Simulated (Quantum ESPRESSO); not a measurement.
# Quantum ESPRESSO run on Ca3GeO (Imma, 10 atoms in the cell): self-consistent single point

Level of theory: PBEsol, PseudoDojo standard norm-conserving (PBESOL) pseudopotentials (plane waves; Quantum ESPRESSO).

The input file:

```fortran
&control
 calculation = 'scf'
 prefix = 'Ca3GeO'
 outdir = './tmp'
 pseudo_dir = './'
 tprnfor = .true.
 tstress = .true.
/
&system
 ibrav = 11
 celldm(1) = 12.5869176956
 celldm(2) = 1.414837157000
 celldm(3) = 1.004520539102
 nat = 10
 ntyp = 3
 ecutwfc = 85
 occupations = 'smearing'
 smearing = 'fd'
 degauss = 0.0073499
/
&electrons
 conv_thr = 1.0d-10
/
ATOMIC_SPECIES
Ca    40.0780  Ca.upf
Ge    72.6300  Ge.upf
O     15.9990  O.upf
ATOMIC_POSITIONS crystal
Ca    0.5000000000   -0.7720500000    0.7720500000
Ca   -0.5000000000   -0.2279500000    0.2279500000
Ca    0.0000000000    0.2720500000    0.2279500000
Ca    0.0000000000   -0.2720500000    0.7720500000
Ca    0.4569300000   -0.2500000000    0.7069300000
Ca   -0.4569300000    0.2500000000    0.2930700000
Ge   -0.0015300000    0.7500000000    0.2484700000
Ge    0.0015300000   -0.7500000000    0.7515300000
O    -0.5000000000    0.5000000000    0.0000000000
O     0.5000000000    0.0000000000    0.5000000000
K_POINTS automatic
3 3 3  0 0 0
```

Output, abridged:

```
     G-vector sticks info
     --------------------
     sticks:   dense  smooth     PW     G-vecs:    dense   smooth      PW
     Sum        3697    3697   1003               149861   149861   20843

     bravais-lattice index     =           11
     lattice parameter (alat)  =      12.5869  a.u.
     unit-cell volume          =    1417.0770 (a.u.)^3
     number of atoms/cell      =           10
     number of atomic types    =            3
     number of electrons       =       100.00
     number of Kohn-Sham states=           60
     kinetic-energy cutoff     =      85.0000  Ry
     charge density cutoff     =     340.0000  Ry
     scf convergence threshold =      1.0E-10
     mixing beta               =       0.7000
     number of iterations used =            8  plain     mixing
     Exchange-correlation= PBESOL
                           (   1   4  10   8   0   0   0)

     crystal axes: (cart. coord. in units of alat)
               a(1) = (   0.500000   0.707419   0.502260 )
               a(2) = (  -0.500000   0.707419   0.502260 )
               a(3) = (  -0.500000  -0.707419   0.502260 )

     reciprocal axes: (cart. coord. in units 2 pi/alat)
               b(1) = (  1.000000  0.000000  0.995500 )
               b(2) = ( -1.000000  0.706795  0.000000 )
               b(3) = (  0.000000 -0.706795  0.995500 )

     ./Ca.upf
     Pseudo is Norm-conserving + core correction, Zval = 10.0
     Using radial grid of 1746 points,  6 beta functions with:

     ./Ge.upf
     Pseudo is Norm-conserving + core correction, Zval = 14.0
     Using radial grid of 1560 points,  6 beta functions with:

     ./O.upf
     Pseudo is Norm-conserving + core correction, Zval =  6.0
     Using radial grid of  936 points,  5 beta functions with:

     atomic species   valence    mass     pseudopotential
     Ca               10.00    40.07800     Ca( 1.00)
     Ge               14.00    72.63000     Ge( 1.00)
     O                 6.00    15.99900     O ( 1.00)

      8 Sym. Ops., with inversion, found ( 4 have fractional translation)

   Cartesian axes

     site n.     atom                  positions (alat units)
         1        Ca     tau(   1) = (   0.2500000  -0.7386157   0.2511301  )
         2        Ca     tau(   2) = (  -0.2500000  -0.6762214  -0.2511301  )
         3        Ca     tau(   3) = (  -0.2500000   0.0311972   0.2511301  )
         4        Ca     tau(   4) = (  -0.2500000  -0.7386157   0.2511301  )
         5        Ca     tau(   5) = (   0.0000000  -0.3537093   0.4589956  )
         6        Ca     tau(   6) = (  -0.5000000  -0.3537093   0.0432647  )
         7        Ge     tau(   7) = (  -0.5000000   0.3537093   0.5007234  )
         8        Ge     tau(   8) = (   0.0000000  -1.0611279   0.0015369  )
         9        O      tau(   9) = (  -0.5000000   0.0000000   0.0000000  )
        10        O      tau(  10) = (   0.0000000   0.0000000   0.5022603  )

     number of k points=     8  Fermi-Dirac smearing, width (Ry)=  0.0073
                       cart. coord. in units 2pi/alat
        k(    1) = (   0.0000000   0.0000000   0.0000000), wk =   0.0740741
        k(    2) = (   0.0000000  -0.2355984   0.3318333), wk =   0.2962963
        k(    3) = (  -0.3333333   0.2355984   0.0000000), wk =   0.2962963
        k(    4) = (  -0.3333333   0.0000000   0.3318333), wk =   0.2962963
        k(    5) = (  -0.3333333   0.4711967  -0.3318333), wk =   0.5925926
        k(    6) = (   0.0000000   0.0000000   0.6636665), wk =   0.1481481
        k(    7) = (   0.0000000   0.4711967  -0.0000000), wk =   0.1481481
        k(    8) = (   0.6666667   0.0000000  -0.0000000), wk =   0.1481481

     Dense  grid:   149861 G-vectors     FFT dimensions: (  75,  80,  80)

     Initial potential from superposition of free atoms

     starting charge      99.9704, renormalised to     100.0000

     Self-consistent Calculation

     iteration #  1     ecut=    85.00 Ry     beta= 0.70
     Davidson diagonalization with overlap
     ethr =  1.00E-02,  avg # of iterations =  8.2

     total energy              =    -886.54784828 Ry
     estimated scf accuracy    <       1.30722210 Ry

     iteration #  2     ecut=    85.00 Ry     beta= 0.70
     Davidson diagonalization with overlap
     ethr =  1.31E-03,  avg # of iterations =  6.1

     total energy              =    -886.34316701 Ry
     estimated scf accuracy    <       5.03984301 Ry

     iteration #  3     ecut=    85.00 Ry     beta= 0.70
     Davidson diagonalization with overlap
     ethr =  1.31E-03,  avg # of iterations =  5.0

     total energy              =    -887.32131353 Ry
     estimated scf accuracy    <       0.07337549 Ry

   [... 7 blocks of this kind left out ...]

     iteration # 11     ecut=    85.00 Ry     beta= 0.70
     Davidson diagonalization with overlap
     ethr =  1.72E-11,  avg # of iterations =  5.0

     total energy              =    -887.33154178 Ry
     estimated scf accuracy    <          1.5E-10 Ry

     iteration # 12     ecut=    85.00 Ry     beta= 0.70
     Davidson diagonalization with overlap
     ethr =  1.53E-13,  avg # of iterations =  8.6

     End of self-consistent calculation

          k = 0.0000 0.0000 0.0000 ( 18783 PWs)   bands (ev):

   -31.7874 -31.7185 -31.7137 -31.7020 -31.6815 -31.6724 -14.2233 -14.2233
   -14.2230 -14.2227 -14.2198 -14.2196 -14.2171 -14.2155 -14.2152 -14.2143
   -13.8582 -13.1359 -13.1129 -13.1061 -13.0473 -13.0444 -13.0385 -12.8163
   -12.8077 -12.7934 -12.6854 -12.6729 -12.6719 -12.6646 -12.6645 -12.6644
   -12.6635 -12.6623  -9.5669  -8.4270   1.1711   1.9098   3.7903   3.8186
     3.8257   5.0738   5.0846   5.0986   7.7998   7.8048   7.8178   9.1900
     9.2212   9.2443   9.3607   9.3610  10.1292  10.1677  10.2169  10.4188
    10.4201  10.4422  10.6592  12.2814

          k = 0.0000-0.2356 0.3318 ( 18759 PWs)   bands (ev):

   -31.7692 -31.7333 -31.7057 -31.6973 -31.6895 -31.6810 -14.2252 -14.2249
   -14.2241 -14.2240 -14.2212 -14.2206 -14.2172 -14.2164 -14.2152 -14.2147
   -13.6670 -13.2786 -13.0422 -13.0291 -13.0063 -12.9841 -12.9739 -12.8668
   -12.8453 -12.8448 -12.7681 -12.7592 -12.7585 -12.6991 -12.6729 -12.6720
   -12.6694 -12.6683  -9.2380  -8.6784   1.4538   1.8567   4.0808   4.1093
     4.1176   4.7341   4.7423   4.7939   7.3016   7.5658   7.7499   7.8017
     8.1270   8.1375  10.2742  10.2789  10.6538  10.8168  10.9934  11.1351
    11.2198  11.2335  11.9062  11.9361

   [... 6 blocks of this kind left out ...]

     the Fermi energy is     9.3208 ev

!    total energy              =    -887.33154178 Ry
     estimated scf accuracy    <          1.6E-11 Ry
     smearing contrib. (-TS)   =      -0.00172978 Ry
     internal energy E=F+TS    =    -887.32981200 Ry

     The total energy is F=E-TS. E is the sum of the following terms:
     one-electron contribution =    -349.62648936 Ry
     hartree contribution      =     217.70094721 Ry
     xc contribution           =    -190.53950001 Ry
     ewald contribution        =    -564.86476984 Ry

     convergence has been achieved in  12 iterations

     Forces acting on atoms (cartesian axes, Ry/au):

     atom    1 type  1   force =     0.00000000    0.00029719    0.00000000
     atom    2 type  1   force =    -0.00000000   -0.00029719    0.00000000
     atom    3 type  1   force =    -0.00000000   -0.00029719   -0.00000000
     atom    4 type  1   force =     0.00000000    0.00029719    0.00000000
     atom    5 type  1   force =     0.00000000    0.00000000    0.00038977
     atom    6 type  1   force =     0.00000000    0.00000000   -0.00038977
     atom    7 type  2   force =     0.00000000    0.00000000    0.00009901
     atom    8 type  2   force =     0.00000000    0.00000000   -0.00009901
     atom    9 type  3   force =     0.00000000    0.00000000    0.00000000
     atom   10 type  3   force =     0.00000000    0.00000000    0.00000000

     Total force =     0.000823     Total SCF correction =     0.000007

          total   stress  (Ry/bohr**3)                   (kbar)     P=      -17.86
  -0.00011909  -0.00000000   0.00000000          -17.52       -0.00        0.00
  -0.00000000  -0.00012140  -0.00000000           -0.00      -17.86       -0.00
   0.00000000  -0.00000000  -0.00012372            0.00       -0.00      -18.20

   JOB DONE.
```

The run converged in 12 iterations.

The starting cell comes from a database of computed structures (which also holds hypothetical and non-ambient phases and stackings), without a prior relaxation at this level. The run gives no clean gap (levels at the Fermi energy touch, overlap or are partly filled at this smearing), which alone does not show that the compound is a metal.

Cost on one core of a shared machine: roughly 5 min.
